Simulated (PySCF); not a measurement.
Computed IR spectrum (relative IR intensity) of a molecule C4H10Se. Geometry: B3LYP-D3(BJ)/def2-SVP. Other conformers were not sampled. Level of theory: B3LYP-D3(BJ)/def2-SVP run with PySCF. Frequencies are harmonic and unscaled.

ν (cm⁻¹): 742 (m), 772 (m), 976 (m), 985 (w), 995 (vw), 1076 (m), 1244 (vs), 1248 (s), 1258 (m), 1267 (s), 1394 (w), 1444 (w), 1464 (s), 1473 (w), 1477 (w), 3024 (vs), 3028 (vs), 3053 (s), 3055 (m), 3100 (s), 3107 (s), 3124 (vs), 3129 (s) (against the strongest line: vs over 80 %, s over 45 %, m over 15 %, w over 4 %, vw less)

Problem. Which molecule gave these data?
(A) CCC[Se]C
(B) CC(C)(C)[SeH]
(C) CCCC[SeH]
(D) CC[Se]CC

Solution. D, CC[Se]CC
